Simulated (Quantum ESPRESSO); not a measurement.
# H-terminated Ge(111) films: ionisation potential against thickness (PBEsol, Quantum ESPRESSO)

How thick must H-terminated Ge(111) films be for steady band edges?

All values are computed: Quantum ESPRESSO 7.5, PBEsol, plane waves, scalar-relativistic unless marked; slabs or sheets with vacuum, the vacuum level from the planar mean of the electrostatic potential. 1×1 cells on a fixed bulk lattice, relaxed; L is the slab's thickness including one mean plane spacing.

| L (Å) | planes | ionisation potential (eV) | affinity (eV) | gap (eV) |
| --- | --- | --- | --- | --- |
| 5.6 | 4 | 4.56 | 3.84 | 0.72 |
| 8.9 | 6 | 4.41 | 3.93 | 0.48 |
| 12.1 | 8 | 4.33 | 3.96 | 0.37 |
| 15.4 | ? | ? | ? | ? |
| 22 | 14 | 4.23 | 4.00 | 0.23 |
| 28.5 | 18 | 4.21 | 4.02 | 0.19 |

**Fit.** The values drift one way, so interpolate between the two neighbouring rows in 1/L. The withheld thickness lies (1/12.1 − 1/15.4) / (1/12.1 − 1/22) = 0.48 of the way from the thinner to the thicker. The gap goes from 0.72 to 0.19 eV, closing as confinement weakens.

**The withheld row.** The prediction is 4.33 + 0.48 × (4.23 − 4.33) = 4.28 eV. The run gave planes 10, ionisation potential 4.27 eV, affinity 3.96 eV, gap 0.31 eV. The miss in ionisation potential is -0.01 eV, small against the step between those rows. The mean of the shown rows would have missed by -0.08 eV.

Kohn–Sham gaps are too small, so the affinities are too large and the ionisation potentials usually too small; differences between like compounds are more trustworthy than the values.

Measured cost of this study's runs, whether or not they are used above (PBEsol, cutoff 544.2 eV), on shared hosts:

| program | run | formula | atoms | k-mesh | hardware | runs | wall time |
| --- | --- | --- | --- | --- | --- | --- | --- |
| Quantum ESPRESSO's pw.x | relaxation of atoms | Ge2H | 6 | 6×6×1 | 4 MPI ranks of Intel Xeon Platinum 8488C (Sapphire Rapids) | 1 | 1.9 min |
| Quantum ESPRESSO's pw.x | SCF | Ge2H | 6 | 6×6×1 | 4 MPI ranks of Intel Xeon Platinum 8488C (Sapphire Rapids) | 1 | 24 s |
| Quantum ESPRESSO's pp.x and average.x | post-processing | Ge2H | 6 | 6×6×1 | 1 thread of Intel Xeon Platinum 8488C (Sapphire Rapids) | 1 | 3.6 s |
| Quantum ESPRESSO's pw.x | bands at fixed density | Ge2H | 6 | – | 4 MPI ranks of Intel Xeon Platinum 8488C (Sapphire Rapids) | 1 | 43 s |
| Quantum ESPRESSO's pw.x | relaxation of atoms | Ge3H; Ge7H | 8 to 16 | 6×6×1 | 4 MPI ranks of Arm Neoverse V2 | 2 | 3.6 to 12 min each |
| Quantum ESPRESSO's pw.x | SCF | Ge3H; Ge7H | 8 to 16 | 6×6×1 | 4 MPI ranks of Arm Neoverse V2 | 2 | 35 s to 2.9 min each |
| Quantum ESPRESSO's pp.x and average.x | post-processing | Ge3H; Ge7H | 8 to 16 | 6×6×1 | 1 thread of Arm Neoverse V2 | 2 | 1.9 to 2.1 s each |
| Quantum ESPRESSO's pw.x | bands at fixed density | Ge3H; Ge7H | 8 to 16 | – | 4 MPI ranks of Arm Neoverse V2 | 2 | 72 s to 5.8 min each |
| Quantum ESPRESSO's pw.x | relaxation of atoms | Ge4H | 10 | 6×6×1 | 4 MPI ranks of Arm Neoverse V1 | 1 | 8.6 min |
| Quantum ESPRESSO's pw.x | SCF | Ge4H | 10 | 6×6×1 | 4 MPI ranks of Arm Neoverse V1 | 1 | 78 s |
| Quantum ESPRESSO's pp.x and average.x | post-processing | Ge4H | 10 | 6×6×1 | 1 thread of Arm Neoverse V1 | 1 | 1.9 s |
| Quantum ESPRESSO's pw.x | bands at fixed density | Ge4H | 10 | – | 4 MPI ranks of Arm Neoverse V1 | 1 | 3.1 min |
| Quantum ESPRESSO's pw.x | relaxation of atoms | Ge5H | 12 | 6×6×1 | 4 MPI ranks of AMD EPYC 9R14 (Zen 4) | 1 | 4.7 min |
| Quantum ESPRESSO's pw.x | SCF | Ge5H | 12 | 6×6×1 | 4 MPI ranks of AMD EPYC 9R14 (Zen 4) | 1 | 64 s |
| Quantum ESPRESSO's pp.x and average.x | post-processing | Ge5H | 12 | 6×6×1 | 1 thread of AMD EPYC 9R14 (Zen 4) | 1 | 3.7 s |
| Quantum ESPRESSO's pw.x | bands at fixed density | Ge5H | 12 | – | 4 MPI ranks of AMD EPYC 9R14 (Zen 4) | 1 | 2.1 min |
| Quantum ESPRESSO's pw.x | relaxation of atoms | Ge9H | 20 | 6×6×1 | 4 MPI ranks of Intel Xeon Platinum 8375C at 2.90GHz (Ice Lake) | 1 | 15 min |
| Quantum ESPRESSO's pw.x | SCF | Ge9H | 20 | 6×6×1 | 4 MPI ranks of Intel Xeon Platinum 8375C at 2.90GHz (Ice Lake) | 1 | 3.6 min |
| Quantum ESPRESSO's pp.x and average.x | post-processing | Ge9H | 20 | 6×6×1 | 1 thread of Intel Xeon Platinum 8375C at 2.90GHz (Ice Lake) | 1 | 3.3 s |
| Quantum ESPRESSO's pw.x | bands at fixed density | Ge9H | 20 | – | 4 MPI ranks of Intel Xeon Platinum 8375C at 2.90GHz (Ice Lake) | 1 | 6.7 min |

Each time is that of one step. Some steps read the files of earlier runs, which need not all be listed here.
